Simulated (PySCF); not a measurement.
Gas-phase reaction: 2 AlF₂ + 4 NH₂ + 2 F ⇌ 2 AlF₃.NH₃ + N₂H₂

Energies from PySCF, thermal terms from the rigid-rotor harmonic-oscillator model, ideal gas at 1 bar. † marks an energy on the PBE0/def2-TZVP geometry and frequencies; other levels use their own. 6-31G* has spherical d functions here. Open shells (unrestricted): AlF₂ (multiplicity 2), NH₂ (multiplicity 2), F (multiplicity 2); the rest are closed-shell singlets. Spin-orbit splitting is ignored; it lowers the true energy and changes the entropy of F. B3LYP is the form with VWN-RPA correlation. Adducts (AlF₃.NH₃) have no counterpoise correction, and HF, PBE, BLYP, B3LYP and PBE0 lack dispersion. AlF₃.NH₃: computed as isolated molecules; such fragments, hydroxides, amides, oligomers or adducts are transient or little studied in the gas.

HF/6-31G* gives ΔH°(298 K) = -1601 kJ.

What do LDA/def2-TZVP†, B3LYP/def2-TZVP†, B3LYP/6-31G* give?

LDA/def2-TZVP†: -2604 kJ; B3LYP/def2-TZVP†: -2155 kJ; B3LYP/6-31G*: -2191 kJ. For scale, ΔH°(298 K) is -1601 kJ at this level, -2266 kJ at ωB97M-V/def2-TZVP†, and runs from -2604 to -1585 kJ over the 19 levels computed († marks an energy on the PBE0/def2-TZVP geometry).
